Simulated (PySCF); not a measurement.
Gas-phase reaction: CH4 + C2H2 (acetylene) + HCOOH = 2 C2H4O (ethylene oxide)

Computed with PySCF and rigid-rotor harmonic-oscillator thermochemistry at 1 bar. The comparison is the NASA 1993 polynomial table, which mixes measured and estimated data. † marks an energy on the PBE0/def2-TZVP geometry and frequencies. MP2 freezes the core. All species are closed-shell singlets. MP2 isn't extrapolated to the basis-set limit. The table's entry may be an old estimate for C2H4O (ethylene oxide) (not checked at source).

M06-2X/def2-TZVP† gives ΔH°(298 K) = 85.6 kJ.

Question: What does MP2/def2-TZVPP† give, and where does the table lie?

Answer: MP2/def2-TZVPP†: 117.9 kJ. Table: 119.7 kJ.
